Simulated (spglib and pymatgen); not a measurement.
# LaCeN2 in R-3m

```cif
data_Ce3La3N6
_chemical_formula_sum 'La3 Ce3 N6'
_space_group_name_H-M_alt 'R-3m :H'
_space_group_IT_number 166
_space_group_name_Hall '-R 3 2"'
_cell_length_a 3.65359
_cell_length_b 3.65359
_cell_length_c 17.98107
_cell_angle_alpha 90.000
_cell_angle_beta 90.000
_cell_angle_gamma 120.000
loop_
_atom_site_label
_atom_site_type_symbol
_atom_site_symmetry_multiplicity
_atom_site_Wyckoff_symbol
_atom_site_fract_x
_atom_site_fract_y
_atom_site_fract_z
_atom_site_occupancy
La1 La 3 b 0.00000 0.00000 0.50000 1
Ce1 Ce 3 a 0.00000 0.00000 0.00000 1
N1 N 6 c 0.00000 0.00000 0.25591 1
```

Problem. Describe the stacking of atomic layers parallel to (001) and the surface mesh of an ideal cut.

Solution. Surface mesh 3.654 Å × 3.654 Å, angle 120.0°, area 11.56 Å². The stacking repeats (up to a lateral shift) every 5.994 Å. Layers (atoms within 0.1 Å grouped), per mesh:

```csv
layer,height (Å),atoms,gap to next (Å)
1,0.00,N,1.39
2,1.39,Ce,1.39
3,2.78,N,1.60
4,4.39,La,1.60
```

Coordinates from mp-1222918 of the Materials Project (computed, not measured). (spglib and pymatgen; tolerance 0.01 Å.)
